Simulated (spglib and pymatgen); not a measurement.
Total pair distribution g(r) of the ideal crystal, all pairs weighted alike, broadened by a Gaussian of σ = 0.08 Å:

```json
[
 {"r (Å)": "2.5", "g(r)": "0.00"},
 {"r (Å)": "2.6", "g(r)": "0.05"},
 {"r (Å)": "2.7", "g(r)": "0.42"},
 {"r (Å)": "2.8", "g(r)": "1.33"},
 {"r (Å)": "2.9", "g(r)": "3.72"},
 {"r (Å)": "3.0", "g(r)": "3.50"},
 {"r (Å)": "3.1", "g(r)": "0.72"},
 {"r (Å)": "3.2", "g(r)": "0.03"},
 {"r (Å)": "3.3", "g(r)": "0.12"},
 {"r (Å)": "3.4", "g(r)": "0.93"},
 {"r (Å)": "3.5", "g(r)": "1.51"},
 {"r (Å)": "3.6", "g(r)": "0.99"},
 {"r (Å)": "3.7", "g(r)": "2.39"},
 {"r (Å)": "3.8", "g(r)": "3.38"},
 {"r (Å)": "3.9", "g(r)": "2.88"},
 {"r (Å)": "4.0", "g(r)": "1.03"},
 {"r (Å)": "4.1", "g(r)": "0.09"},
 {"r (Å)": "4.2", "g(r)": "0.00"},
 {"r (Å)": "4.3", "g(r)": "0.00"},
 {"r (Å)": "4.4", "g(r)": "0.00"},
 {"r (Å)": "4.5", "g(r)": "0.09"},
 {"r (Å)": "4.6", "g(r)": "0.46"},
 {"r (Å)": "4.7", "g(r)": "0.95"},
 {"r (Å)": "4.8", "g(r)": "1.41"},
 {"r (Å)": "4.9", "g(r)": "2.30"},
 {"r (Å)": "5.0", "g(r)": "2.46"},
 {"r (Å)": "5.1", "g(r)": "1.36"},
 {"r (Å)": "5.2", "g(r)": "0.25"},
 {"r (Å)": "5.3", "g(r)": "0.01"},
 {"r (Å)": "5.4", "g(r)": "0.00"},
 {"r (Å)": "5.5", "g(r)": "0.11"},
 {"r (Å)": "5.6", "g(r)": "0.93"},
 {"r (Å)": "5.7", "g(r)": "2.46"},
 {"r (Å)": "5.8", "g(r)": "1.85"},
 {"r (Å)": "5.9", "g(r)": "0.39"},
 {"r (Å)": "6.0", "g(r)": "0.25"}
]
```

Q: Which structure gives this pair distribution?
A. SrIn4, I4/mmm (No. 139), a = b = 4.9269 Å, c = 12.0767 Å, α = β = γ = 90.00°
B. SrO2, Pnma (No. 62), a = 8.5112 Å, b = 4.9470 Å, c = 4.7242 Å, α = β = γ = 90.00°
C. SrTe, Fm-3m (No. 225), a = b = c = 6.7117 Å, α = β = γ = 90.00°
D. SrIn3, P6₃/mmc (No. 194), a = b = 7.4380 Å, c = 4.8823 Å, α = β = 90.00°, γ = 120.00°

A: A, SrIn4, I4/mmm (No. 139), a = b = 4.9269 Å, c = 12.0767 Å, α = β = γ = 90.00°

Other candidates: SrIn3, DFT-relaxed, Materials Project mp-1080608; SrTe, DFT-relaxed, Materials Project mp-1958; SrO2, DFT-relaxed, Materials Project mp-726705.

Coordinates from mp-22466 of the Materials Project (computed, not measured). Worked out with spglib and pymatgen to 0.01 Å.
